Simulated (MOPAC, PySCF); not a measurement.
Constitutional and geometric isomers with formula C2H3NO. Gas-phase values, no solvent. One relaxed conformer stands for each flexible species; it need not be the lowest. Strings in code marks are SMILES.

Quantity: electronic energy of isomers of C2H3NO relative to `NC=C=O`, in eV. Semi-empirical values (MOPAC) are differences of heats of formation.

Level 1: M06-2X/def2-TZVP // B3LYP-D3(BJ)/def2-TZVP (PySCF)
Level 2: PBE-D3(BJ)/def2-TZVP // B3LYP-D3(BJ)/def2-TZVP (PySCF)
Level 3: BP86/6-31G* // B3LYP-D3(BJ)/def2-TZVP (PySCF)
Level 4: PM6 // B3LYP-D3(BJ)/def2-TZVP (MOPAC)

```json
[
 {"species": "`N=C=CO`", "level 2": "0.62", "level 3": "0.68", "level 4": "0.50"},
 {"species": "`NC#CO`", "level 2": "1.33", "level 3": "1.50", "level 4": "1.36"},
 {"species": "`[H]/N=C1\\CO1`", "level 2": "0.48", "level 3": "0.359", "level 4": "1.42"}
]
```

### Question
What does level 1 give for each, and how far do the other levels lie from it on average?

### Answer

- `N=C=CO`: 0.60
- `NC#CO`: 1.09
- `[H]/N=C1\CO1`: 0.49
Mean absolute difference from level 1, which has limits of its own, over these rows (drawn at random from the members that have all these levels): level 2 0.089 eV, level 3 0.206 eV, level 4 0.432 eV.
